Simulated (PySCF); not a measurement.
Gas-phase reaction: P₄ ⇌ 4 P

Method: PySCF energies plus ideal-gas RRHO corrections (1 bar). The comparison is the NASA 1993 polynomial table, which mixes measured and estimated data. † marks an energy on the PBE0/def2-TZVP geometry and frequencies. Open shells (unrestricted): P (multiplicity 4); the rest are closed-shell singlets. The table's entry may be an old estimate for P₄ (not checked at source).

PBE0/def2-QZVP† gives ΔH°(298 K) = 1223.2 kJ.

Question: What does PBE0/def2-SVP† give, and where does the table lie?

Answer: PBE0/def2-SVP†: 1148.1 kJ. Table: 1206.6 kJ.
